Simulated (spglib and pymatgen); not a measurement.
Space group Cmcm (No. 63); a = 4.0482 Å, b = 15.3555 Å, c = 6.5621 Å, α = β = γ = 90.00°

```csv
atom,site,symmetry,x,y,z
Y,4c,m2m,0.0000,0.3825,0.2500
Al,8f,m..,0.0000,0.1895,0.0533
Al,4a,2/m..,0.0000,0.0000,0.0000
Al,4c,m2m,0.0000,0.5771,0.2500
Ni,4c,m2m,0.0000,0.7263,0.2500
```

Problem. List the strongest reflections for Cu Kα radiation (λ = 1.54184 Å).

Solution. Simulated powder pattern, Cu Kα, λ = 1.54184 Å (kinematic, ideal powder, no thermal factors, no anomalous dispersion; the 30 strongest lines at most, above 1 %, up to 2θ = 90°):

```csv
2θ (°),I/Imax (%),hkl
11.53,48,(020)
17.78,16,(021)
22.72,22,(110)
26.91,11,(041)
27.18,32,(002)
28.10,15,(130)
31.30,65,(131)
35.71,100,(112)
36.01,13,(042)
36.73,39,(150)
37.73,52,(061)
39.30,52,(151)
39.49,30,(132)
43.00,9.2,(023)
44.77,44,(200)
44.92,27,(062)
50.68,27,(133)
53.17,9.6,(202)
55.24,9.6,(063)+(172)
55.46,7.1,(082)
56.06,16,(004)
56.43,12,(153)
58.73,8.8,(190)
59.95,26,(261)
63.87,7.7,(134)
65.29,17,(262)
65.87,18,(192)
73.15,7.5,(1 11 1)
74.44,13,(204)
76.60,10,(312)
```

The structure is the DFT-relaxed one (GGA, GGA+U or r2SCAN) of Materials Project entry mp-3602. Worked out with spglib and pymatgen to 0.01 Å.
